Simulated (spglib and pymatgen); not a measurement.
## Ta3Be2: one structure

An unreduced description of a crystal follows.

```yaml
crystal:
  lattice:
    - [-0.13718, -3.36895, -5.57006]
    - [-2.54830, -1.67687, 8.68807]
    - [-3.03162, 1.20810, -0.65603]
  atoms:
    - { symbol: Be, position: [0.01388, 0.49312, 0.74615] }
    - { symbol: Be, position: [0.46760, 0.71998, 0.74615] }
    - { symbol: Be, position: [0.24074, 0.99312, 0.74615] }
    - { symbol: Be, position: [0.24074, 0.21998, 0.74615] }
    - { symbol: Ta, position: [0.24074, 0.42767, 0.24615] }
    - { symbol: Ta, position: [0.88298, 0.92767, 0.24615] }
    - { symbol: Ta, position: [0.74074, 0.10655, 0.74615] }
    - { symbol: Ta, position: [0.59850, 0.28543, 0.24615] }
    - { symbol: Ta, position: [0.24074, 0.78543, 0.24615] }
    - { symbol: Ta, position: [0.74074, 0.60655, 0.74615] }
```

### Question
Reduce this cell to its standard setting and name the space group.

### Answer
Tetragonal, point group 4/mmm, Pearson symbol tP10; the primitive cell holds 10 atoms. Sites, in one of the equivalent choices of origin:

Space group P4/mbm (No. 127); a = 6.511 Å, b = 6.511 Å, c = 3.329 Å, α = 90.00°, β = 90.00°, γ = 90.00°

```
atom  site  symmetry       x       y       z
----  ----  --------  ------  ------  ------
Ta      2a     4/m..  0.0000  0.0000  0.0000
Ta      4h      m.2m  0.3211  0.1789  0.5000
Be      4g      m.2m  0.1134  0.3866  0.0000
```

Coordinates from mp-1078957 of the Materials Project (computed, not measured). By spglib and pymatgen, symprec 0.01 Å.
